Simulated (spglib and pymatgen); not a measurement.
Space group P6₃/mmc (No. 194); a = 5.4075 Å, b = 5.4075 Å, c = 8.7973 Å, α = 90.00°, β = 90.00°, γ = 120.00°

```csv
atom,site,symmetry,x,y,z
Dy,4f,3m.,0.3333,0.6667,0.0624
Re,2a,-3m.,0.0000,0.0000,0.0000
Re,6h,mm2,0.3416,0.1708,0.2500
```

In the conventional cell, repeated periodically, the Re atom at (0.0000, 0.0000, 0.0000) of the first cell is replaced by Sc; no atom relaxes.

Question: Give the symmetry of the changed crystal and its independent sites.

Answer: Trigonal, point group -3m (order 12, from 24), Pearson symbol hP12. (No energy is implied.) Sites in one of the equivalent settings:

Space group P-3m1 (No. 164); a = b = 5.408 Å, c = 8.797 Å, α = β = 90.00°, γ = 120.00°

| atom | site | symmetry | x | y | z |
|---|---|---|---|---|---|
| Dy | 2d | 3m. | 0.3333 | 0.6667 | 0.4376 |
| Dy | 2d | 3m. | 0.3333 | 0.6667 | 0.0624 |
| Re | 1b | -3m. | 0.0000 | 0.0000 | 0.5000 |
| Sc | 1a | -3m. | 0.0000 | 0.0000 | 0.0000 |
| Re | 6i | .m. | 0.3416 | 0.1708 | 0.2500 |

The structure is the DFT-relaxed one (GGA, GGA+U or r2SCAN) of Materials Project entry mp-1102210. Worked out with spglib and pymatgen to 0.01 Å.
